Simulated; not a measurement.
Species: C2HN2 (charge +1, singlet). It need not be the lowest isomer of its formula. 
Coordinates optimised at B3LYP-D3(BJ)/def2-TZVP:
SMILES: N#CC#[NH+]
```xyz
5

N      0.0000     0.0000    -1.7202
C      0.0000     0.0000    -0.5819
C      0.0000     0.0000     0.7831
N      0.0000     0.0000     1.9386
H      0.0000     0.0000    -2.7359
```
Charge +1, spin multiplicity 1.

Basis-set convergence of Hartree-Fock and CCSD(T) correlation energies (hartree) with the program. Correlated levels leave the core frozen unless marked. Spin-orbit coupling is left out. No relativistic terms.

The Hartree-Fock reference is unstable (checked in the largest basis), which strains HF and MP2. 

| basis | functions | E(HF) | E(corr, CCSD(T)) |
|---|---|---|---|
| cc-pVDZ | - | -184.86092 | -0.58796 |
| cc-pVTZ | 134 | -184.90927 | -0.70397 |
| cc-pVQZ | 250 | -184.92110 | -0.74125 |

Extrapolating the two largest sets (X = 3 and 4) as X^-3: E(corr) = (64·(-0.74125) - 27·(-0.70397))/37 = -0.7685 Eh, an estimate of the basis-set limit. The largest set recovers 96.5 % of it, the smallest 76.5 %.
